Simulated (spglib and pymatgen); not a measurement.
Space group P-1 (No. 2); a = 4.1533 Å, b = 10.9774 Å, c = 11.0937 Å, α = 102.84°, β = 90.29°, γ = 94.46°

```
atom  site  symmetry       x       y       z
----  ----  --------  ------  ------  ------
Ce      2i         1  0.6202  0.1670  0.0177
Ce      2i         1  0.2424  0.3617  0.8306
Ce      2i         1  0.6256  0.1725  0.5612
Ce      2i         1  0.0144  0.0214  0.7599
C       2i         1  0.4920  0.1523  0.7855
C       2i         1  0.1363  0.0409  0.0048
C       2i         1  0.2387  0.7616  0.1946
C       2i         1  0.1345  0.0388  0.5164
Br      2i         1  0.1935  0.3883  0.5772
Br      2i         1  0.1999  0.4031  0.1106
Br      2i         1  0.5858  0.2044  0.2959
```

Problem. List all atoms of the conventional cell.

Solution. 22 atoms, in fractional coordinates:

```tsv
atom	x	y	z
Ce	0.3798	0.8330	0.9823
Ce	0.6202	0.1670	0.0177
Ce	0.2424	0.3617	0.8306
Ce	0.7576	0.6383	0.1694
Ce	0.3744	0.8275	0.4388
Ce	0.6256	0.1725	0.5612
Ce	0.0144	0.0214	0.7599
Ce	0.9856	0.9786	0.2401
C	0.4920	0.1523	0.7855
C	0.5080	0.8477	0.2145
C	0.1363	0.0409	0.0048
C	0.8637	0.9591	0.9952
C	0.2387	0.7616	0.1946
C	0.7613	0.2384	0.8054
C	0.1345	0.0388	0.5164
C	0.8655	0.9612	0.4836
Br	0.1935	0.3883	0.5772
Br	0.8065	0.6117	0.4228
Br	0.1999	0.4031	0.1106
Br	0.8001	0.5969	0.8894
Br	0.4142	0.7956	0.7041
Br	0.5858	0.2044	0.2959
```

Structure: Materials Project mp-569330, relaxed with DFT. By spglib and pymatgen, symprec 0.01 Å.
